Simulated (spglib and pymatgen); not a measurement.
Space group P-43m (No. 215); a = b = c = 4.387 Å, α = β = γ = 90.00°

```json
[
 {"atom": "Ti", "site": "4e", "symmetry": ".3m", "x": "0.2542", "y": "0.2542", "z": "0.2542"},
 {"atom": "H", "site": "3d", "symmetry": "-42.m", "x": "0.0000", "y": "0.0000", "z": "0.5000"},
 {"atom": "H", "site": "3c", "symmetry": "-42.m", "x": "0.0000", "y": "0.5000", "z": "0.5000"},
 {"atom": "H", "site": "1a", "symmetry": "-43m", "x": "0.0000", "y": "0.0000", "z": "0.0000"}
]
```

Task: List the strongest reflections for Cu Kα1 radiation (λ = 1.54056 Å).

Result: Simulated powder pattern, Cu Kα1, λ = 1.54056 Å (kinematic, ideal powder, no thermal factors, no anomalous dispersion; the 30 strongest lines at most, above 1 %, up to 2θ = 90°):

| 2θ (°) | I/Imax (%) | hkl |
|---|---|---|
| 35.41 | 100 | (111) |
| 41.12 | 43 | (200) |
| 59.55 | 31 | (220) |
| 71.23 | 31 | (311) |
| 74.92 | 8.3 | (222) |
| 89.23 | 4.4 | (400) |

The structure is the DFT-relaxed one (GGA, GGA+U or r2SCAN) of Materials Project entry mp-1101754. Analysis: spglib and pymatgen, 0.01 Å.
